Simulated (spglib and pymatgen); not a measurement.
## SmMgIn: one structure

Space group P-62m (No. 189); a = 7.618 Å, b = 7.618 Å, c = 4.725 Å, α = 90.00°, β = 90.00°, γ = 120.00°

```csv
atom,site,symmetry,x,y,z
Sm,3f,m2m,0.0000,0.5684,0.0000
Mg,3g,m2m,0.7596,0.7596,0.5000
In,2d,-6..,0.3333,0.6667,0.5000
In,1a,-62m,0.0000,0.0000,0.0000
```

**Question.** List the strongest reflections for Cu Kα radiation (λ = 1.54184 Å).

**Answer.** Simulated powder pattern, Cu Kα, λ = 1.54184 Å (kinematic, ideal powder, no thermal factors, no anomalous dispersion; the 30 strongest lines at most, above 1 %, up to 2θ = 90°):

```json
[
 {"2θ (°)": "13.42", "d (Å)": "6.597", "I/Imax (%)": "9.7", "hkl": "(1 0 -1 0)"},
 {"2θ (°)": "18.78", "d (Å)": "4.725", "I/Imax (%)": "11", "hkl": "(0001)"},
 {"2θ (°)": "23.16", "d (Å)": "3.841", "I/Imax (%)": "4.7", "hkl": "(1 0 -1 1)"},
 {"2θ (°)": "23.35", "d (Å)": "3.809", "I/Imax (%)": "20", "hkl": "(1 1 -2 0)"},
 {"2θ (°)": "27.03", "d (Å)": "3.299", "I/Imax (%)": "23", "hkl": "(2 0 -2 0)"},
 {"2θ (°)": "30.14", "d (Å)": "2.965", "I/Imax (%)": "54", "hkl": "(1 1 -2 1)"},
 {"2θ (°)": "33.12", "d (Å)": "2.705", "I/Imax (%)": "100", "hkl": "(2 0 -2 1)"},
 {"2θ (°)": "36.02", "d (Å)": "2.494", "I/Imax (%)": "16", "hkl": "(2 1 -3 0)"},
 {"2θ (°)": "38.09", "d (Å)": "2.362", "I/Imax (%)": "24", "hkl": "(0002)"},
 {"2θ (°)": "40.92", "d (Å)": "2.205", "I/Imax (%)": "16", "hkl": "(2 1 -3 1)"},
 {"2θ (°)": "41.04", "d (Å)": "2.199", "I/Imax (%)": "14", "hkl": "(3 0 -3 0)"},
 {"2θ (°)": "45.17", "d (Å)": "2.008", "I/Imax (%)": "6.8", "hkl": "(1 1 -2 2)"},
 {"2θ (°)": "47.33", "d (Å)": "1.921", "I/Imax (%)": "10", "hkl": "(2 0 -2 2)"},
 {"2θ (°)": "47.76", "d (Å)": "1.904", "I/Imax (%)": "12", "hkl": "(2 2 -4 0)"},
 {"2θ (°)": "49.84", "d (Å)": "1.830", "I/Imax (%)": "13", "hkl": "(3 1 -4 0)"},
 {"2θ (°)": "53.43", "d (Å)": "1.715", "I/Imax (%)": "10", "hkl": "(2 1 -3 2)"},
 {"2θ (°)": "53.72", "d (Å)": "1.706", "I/Imax (%)": "18", "hkl": "(3 1 -4 1)"},
 {"2θ (°)": "57.23", "d (Å)": "1.610", "I/Imax (%)": "10", "hkl": "(3 0 -3 2)"},
 {"2θ (°)": "62.66", "d (Å)": "1.483", "I/Imax (%)": "11", "hkl": "(2 2 -4 2)"},
 {"2θ (°)": "63.97", "d (Å)": "1.455", "I/Imax (%)": "6.2", "hkl": "(1 1 -2 3)"},
 {"2θ (°)": "64.41", "d (Å)": "1.447", "I/Imax (%)": "12", "hkl": "(3 1 -4 2)"},
 {"2θ (°)": "64.67", "d (Å)": "1.441", "I/Imax (%)": "13", "hkl": "(3 2 -5 1)"},
 {"2θ (°)": "64.76", "d (Å)": "1.440", "I/Imax (%)": "5.2", "hkl": "(4 1 -5 0)"},
 {"2θ (°)": "65.70", "d (Å)": "1.421", "I/Imax (%)": "13", "hkl": "(2 0 -2 3)"},
 {"2θ (°)": "68.08", "d (Å)": "1.377", "I/Imax (%)": "6.5", "hkl": "(4 1 -5 1)"},
 {"2θ (°)": "74.69", "d (Å)": "1.271", "I/Imax (%)": "6.5", "hkl": "(5 0 -5 1)"},
 {"2θ (°)": "77.67", "d (Å)": "1.229", "I/Imax (%)": "6.0", "hkl": "(4 1 -5 2)"},
 {"2θ (°)": "77.91", "d (Å)": "1.226", "I/Imax (%)": "4.2", "hkl": "(3 3 -6 1)"},
 {"2θ (°)": "80.46", "d (Å)": "1.194", "I/Imax (%)": "5.5", "hkl": "(3 1 -4 3)"},
 {"2θ (°)": "89.89", "d (Å)": "1.091", "I/Imax (%)": "5.6", "hkl": "(3 2 -5 3)"}
]
```

Structure: Materials Project mp-21456, relaxed with DFT. Worked out with spglib and pymatgen to 0.01 Å.
